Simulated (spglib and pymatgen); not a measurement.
## HoCoO$_{3}$: one structure

Space group Pnma (No. 62); a = 5.425 Å, b = 7.333 Å, c = 5.113 Å, α = β = γ = 90.00°

```json
[
 {"atom": "Ho", "site": "4c", "symmetry": ".m.", "x": "0.0719", "y": "0.2500", "z": "0.9803"},
 {"atom": "Co", "site": "4b", "symmetry": "-1", "x": "0.0000", "y": "0.0000", "z": "0.5000"},
 {"atom": "O", "site": "8d", "symmetry": "1", "x": "0.1991", "y": "0.5509", "z": "0.1921"},
 {"atom": "O", "site": "4c", "symmetry": ".m.", "x": "0.4703", "y": "0.2500", "z": "0.1016"}
]
```

List the strongest reflections for Cu Kα radiation (λ = 1.54184 Å).

Simulated powder pattern, Cu Kα, λ = 1.54184 Å (kinematic, ideal powder, no thermal factors, no anomalous dispersion; the 30 strongest lines at most, above 1 %, up to 2θ = 90°):

```
2θ (°)  d (Å)  I/Imax (%)          hkl
------  -----  ----------  -----------
23.91   3.721          17        (101)
24.27   3.667          13        (020)
26.87   3.318          25        (111)
33.02   2.713          17        (200)
34.34   2.612         100        (121)
35.10   2.557          26        (002)
35.28   2.544          17        (210)
40.92   2.206         4.9  (112)+(031)
41.40   2.181         4.6        (220)
43.14   2.097          11        (022)
44.34   2.043         9.0        (131)
48.96   1.861          16        (202)
49.73   1.833          15        (040)
50.24   1.816         8.9        (230)
50.62   1.803          15        (212)
55.32   1.661          19        (311)
55.91   1.645         4.1        (141)
59.82   1.546         4.5        (321)
61.00   1.519         7.2        (240)
62.32   1.490          11        (042)
62.48   1.486          21        (123)
62.76   1.480         6.3        (232)
66.91   1.398          10        (331)
70.62   1.334         4.2        (410)
72.36   1.306         8.3        (242)
78.15   1.223         5.3        (313)
81.38   1.182         5.0        (412)
83.20   1.161         8.3        (161)
87.79   1.112         5.6        (351)
88.37   1.106         4.8        (333)
```

The structure is the DFT-relaxed one (GGA, GGA+U or r2SCAN) of Materials Project entry mp-20570. Worked out with spglib and pymatgen to 0.01 Å.
